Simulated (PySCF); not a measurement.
Gas-phase reaction: 2 H2BNH2 → B2H6 + 2 N + 2 H

Energies from PySCF, thermal terms from the rigid-rotor harmonic-oscillator model, ideal gas at 1 bar. † marks an energy on the PBE0/def2-TZVP geometry and frequencies; other levels use their own. CCSD(T) freezes the core. 6-31G* has spherical d functions here. Open shells (unrestricted): N (multiplicity 4), H (multiplicity 2); the rest are closed-shell singlets. B3LYP is the form with VWN-RPA correlation. H2BNH2: computed as isolated molecules; such fragments, hydroxides, amides, oligomers or adducts are transient or little studied in the gas. CCSD(T) isn't extrapolated to the basis-set limit.

| level | ΔH°(298 K), kJ |
|---|---|
| B3LYP/6-31G* | ___ |
| CCSD(T)/def2-SVP† | 1464 |
| PBE0/def2-TZVP | 1572 |
| LDA/def2-TZVP† | 1826 |
| ωB97X-V/def2-TZVP† | ___ |

Task: Complete the blanks.

Result: 
- B3LYP/6-31G*, ΔH°(298 K), kJ: 1563
- ωB97X-V/def2-TZVP†, ΔH°(298 K), kJ: 1590
